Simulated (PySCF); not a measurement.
Gas-phase reaction: 2 H2S2 + 3 O2 → 2 S2O + 4 OH

Method: PySCF energies (xtb for GFN2) plus ideal-gas RRHO corrections (1 bar). † marks an energy on the PBE0/def2-TZVP geometry and frequencies; other levels use their own. MP2 freezes the core. Open shells (unrestricted): O2 (multiplicity 3), OH (multiplicity 2, electronic degeneracy 4); the rest are closed-shell singlets. GFN2 has no spin-polarisation term. Spin-orbit splitting is ignored; it lowers the true energy and changes the entropy of OH. B3LYP is the form with VWN-RPA correlation. No R ln 2 is added for the mirror-image form of H2S2. MP2 isn't extrapolated to the basis-set limit; its ΔH°(298 K) is 223.0 kJ in def2-SVP and 33.2 kJ in def2-TZVPP. The harmonic model lacks anharmonicity and excited electronic states, which grow with temperature; levels with a mode under 35 cm⁻¹ are left out. Internal rotation in H2S2 is treated as a harmonic vibration of one conformer, which makes the entropy rough.

ΔH° and ΔS° at 298 K: B3LYP/def2-TZVP† 91 kJ, 152 J/K; GFN2-xTB -181 kJ, 148 J/K; MP2/def2-TZVPP† 33 kJ, 152 J/K.

Question: With the heat capacities included, give log10 K (1 bar) at 500, 600, 1000, 1200, 1600 K from B3LYP/def2-TZVP†, GFN2-xTB, MP2/def2-TZVPP†.

Answer: 
```tsv
T (K)	B3LYP/def2-TZVP†	GFN2-xTB	MP2/def2-TZVPP†
500	-1.4	26.7	4.6
600	0.2	23.5	5.2
1000	3.5	17.3	6.5
1200	4.3	15.7	6.8
1600	5.2	13.7	7.1
```
